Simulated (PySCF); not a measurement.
Gas-phase reaction: Si(NH2)4 + 3 H2 → H3SiNH2 + 3 NH3

Computed with PySCF and rigid-rotor harmonic-oscillator thermochemistry at 1 bar. † marks an energy on the PBE0/def2-TZVP geometry and frequencies; other levels use their own. MP2 and CCSD(T) freeze the core. 6-31G* has spherical d functions here. All species are closed-shell singlets. B3LYP is the form with VWN-RPA correlation. Si(NH2)4, H3SiNH2: computed as isolated molecules; such fragments, hydroxides, amides, oligomers or adducts are transient or little studied in the gas. MP2 isn't extrapolated to the basis-set limit. CCSD(T) isn't extrapolated to the basis-set limit.

| level | ΔH°(298 K), kJ |
|---|---|
| B3LYP/6-31G* | 167 |
| CCSD(T)/def2-SVP† | 138 |
| MP2/def2-SVP† | (withheld) |
| PBE/def2-TZVP† | (withheld) |
| PBE0/def2-TZVP | (withheld) |
| ωB97X-V/def2-TZVP† | 184 |

**Question.** Some entries are withheld; supply them.

**Answer.** 
- MP2/def2-SVP†, ΔH°(298 K), kJ: 160
- PBE/def2-TZVP†, ΔH°(298 K), kJ: 165
- PBE0/def2-TZVP, ΔH°(298 K), kJ: 166
